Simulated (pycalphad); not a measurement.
Effect of Al content in Ti-Al

Source of the numbers: pycalphad with the COST 507 light-alloy database (1999); pressure 1 atm. These are 1990s assessments: newer ones move some temperatures and phases. Phase fractions are per mole of atoms.

Task: One of these alloys has its liquidus at 1908 K, its solidus at 1854 K, and holds ALM_D019 0.74, ALTI 0.26 at 1100 K. Which?
A. Ti-12.42Al (wt.%)
B. Ti-9.092Al (wt.%)
C. Ti-19.57Al (wt.%)
D. Ti-27.48Al (wt.%)

Result: D, Ti-27.48Al (wt.%). The others: Ti-9.092Al (wt.%), liquidus 1985, solidus 1984; Ti-12.42Al (wt.%), liquidus 1989, solidus 1989; Ti-19.57Al (wt.%), liquidus 1971, solidus 1960

Database names, with the compositions (at.%) that they take in these runs: ALM_D019: Ti 60-79 Al 21-40; ALTI: Ti 50 Al 49.
